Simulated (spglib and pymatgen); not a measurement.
Tb(GeRu)₂ in I4/mmm

Space group I4/mmm (No. 139); a = 4.238 Å, b = 4.238 Å, c = 9.837 Å, α = 90.00°, β = 90.00°, γ = 90.00°

```tsv
atom	site	symmetry	x	y	z
Tb	2a	4/mmm	0.0000	0.0000	0.0000
Ge	4e	4mm	0.0000	0.0000	0.3691
Ru	4d	-4m2	0.0000	0.5000	0.2500
```

The cell is strained by +2 % along [110]; perpendicular directions and fractional coordinates are kept.

Which space group has the crystal after this change?

Orthorhombic, point group mmm (order 8, from 16), Pearson symbol oF20. Sites in one of the equivalent settings:

Space group Fmmm (No. 69); a = 5.993 Å, b = 6.113 Å, c = 9.837 Å, α = β = γ = 90.00°

```tsv
atom	site	symmetry	x	y	z
Tb	4a	mmm	0.0000	0.0000	0.0000
Ge	8i	mm2	0.0000	0.0000	0.3691
Ru	8f	222	0.2500	0.2500	0.2500
```

The structure is the DFT-relaxed one (GGA, GGA+U or r2SCAN) of Materials Project entry mp-21079. Analysis: spglib and pymatgen, 0.01 Å.
